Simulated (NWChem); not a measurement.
C2H7BFN; SMILES CNB(C)F

```xyz
12

B      0.0389     0.5100     0.0000
F      1.3935     0.4810     0.0000
C     -0.6921     1.9086     0.0000
H     -1.7856     1.8357     0.0000
H     -0.3963     2.4988    -0.8774
H     -0.3963     2.4988     0.8774
N     -0.6412    -0.7173     0.0000
C     -0.0414    -2.0429     0.0000
H     -1.6523    -0.7083     0.0000
H     -0.3305    -2.6196    -0.8888
H     -0.3305    -2.6196     0.8888
H      1.0452    -1.9382     0.0000
```
Atoms are numbered in this order, from 1.

Computed with NWChem. Pople sets run with spherical d functions. Geometry: optimised at B3LYP/6-31G* (spherical d). Ions are spin-unrestricted doublets at the neutral geometry; other ion states weren't tried. Functional: LC-ωPBE (HJS hole) with 6-31G*; rows give the range parameter ω in 1/bohr.

| range parameter (1/bohr) | vertical ionisation energy, ΔSCF (eV) | −ε(HOMO) (eV) | ΔSCF minus −ε(HOMO) (eV) |
|---|---|---|---|
| 0.05 | 9.36 | 6.50 | 2.86 |
| 0.20 | ? | ? | ? |
| 0.35 | 9.72 | 9.73 | -0.01 |
| 0.60 | 9.89 | 10.87 | -0.98 |
| 0.80 | 9.89 | 11.29 | -1.40 |

Q: What belongs in the gaps?

A: 
- 0.20, vertical ionisation energy, ΔSCF (eV): 9.52
- 0.20, −ε(HOMO) (eV): 8.45
- 0.20, ΔSCF minus −ε(HOMO) (eV): 1.07
